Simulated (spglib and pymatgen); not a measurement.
Space group I4mm (No. 107); a = b = 3.8084 Å, c = 19.2424 Å, α = β = γ = 90.00°

```json
[
 {"atom": "Ni", "site": "4b", "symmetry": "2mm.", "x": "0.0000", "y": "0.5000", "z": "0.4054"},
 {"atom": "Ni", "site": "4b", "symmetry": "2mm.", "x": "0.0000", "y": "0.5000", "z": "0.0929"},
 {"atom": "Ni", "site": "2a", "symmetry": "4mm", "x": "0.0000", "y": "0.0000", "z": "0.9990"},
 {"atom": "Ni", "site": "2a", "symmetry": "4mm", "x": "0.0000", "y": "0.0000", "z": "0.6902"},
 {"atom": "Sb", "site": "2a", "symmetry": "4mm", "x": "0.0000", "y": "0.0000", "z": "0.4998"},
 {"atom": "Te", "site": "2a", "symmetry": "4mm", "x": "0.0000", "y": "0.0000", "z": "0.8208"},
 {"atom": "Te", "site": "2a", "symmetry": "4mm", "x": "0.0000", "y": "0.0000", "z": "0.1838"}
]
```

Question: List all atoms of the conventional cell.

Answer: 18 atoms, in fractional coordinates:

| atom | x | y | z |
|---|---|---|---|
| Ni | 0.0000 | 0.5000 | 0.4054 |
| Ni | 0.0000 | 0.5000 | 0.9054 |
| Ni | 0.5000 | 0.0000 | 0.4054 |
| Ni | 0.5000 | 0.0000 | 0.9054 |
| Ni | 0.0000 | 0.5000 | 0.0929 |
| Ni | 0.0000 | 0.5000 | 0.5929 |
| Ni | 0.5000 | 0.0000 | 0.0929 |
| Ni | 0.5000 | 0.0000 | 0.5929 |
| Ni | 0.0000 | 0.0000 | 0.9990 |
| Ni | 0.5000 | 0.5000 | 0.4990 |
| Ni | 0.0000 | 0.0000 | 0.6902 |
| Ni | 0.5000 | 0.5000 | 0.1902 |
| Sb | 0.0000 | 0.0000 | 0.4998 |
| Sb | 0.5000 | 0.5000 | 0.9998 |
| Te | 0.0000 | 0.0000 | 0.8208 |
| Te | 0.5000 | 0.5000 | 0.3208 |
| Te | 0.0000 | 0.0000 | 0.1838 |
| Te | 0.5000 | 0.5000 | 0.6838 |

The structure is the DFT-relaxed one (GGA, GGA+U or r2SCAN) of Materials Project entry mp-1219798. Worked out with spglib and pymatgen to 0.01 Å.
